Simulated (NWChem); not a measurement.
Molecule: CH4S2Se; SMILES CS[Se]S

```xyz
8

Se     0.7855    -0.3827    -0.1077
S     -0.9055    -1.8117     0.0202
H     -0.7393    -2.1642     1.3170
S     -0.0174     1.5142     0.6409
C     -0.9271     2.1598    -0.7868
H     -0.2669     2.2990    -1.6535
H     -1.3306     3.1353    -0.4749
H     -1.7620     1.4930    -1.0438
```
Atoms are numbered in this order, from 1.

Program: NWChem. Pople sets run with spherical d functions. Geometry: optimised at PBE0/def2-SVP. GIAO values for the isolated, static molecule; σ is the absolute isotropic shielding, δ = σ(reference) − σ with the isolated reference molecule computed at the same levels (13C: tetramethylsilane, 1H: tetramethylsilane). Spin-orbit effects, on the heavy nuclei and on their neighbours, are missing.

Q: Predict the results for Hartree-Fock/6-31G*. Quantities: σ Se1 (ppm); σ S2 (ppm); δ H3 (ppm); σ S4 (ppm); δ C5 (ppm); δ H6 (rotor mean) (ppm).

A: The σ Se1 (ppm) is 1505.5 and the σ S2 (ppm) is 599.1. The δ H3 (ppm) comes out as 2.74. The σ S4 (ppm) comes out as 542.4, the δ C5 (ppm) is 21.2 and the δ H6 (rotor mean) (ppm) is 2.21.
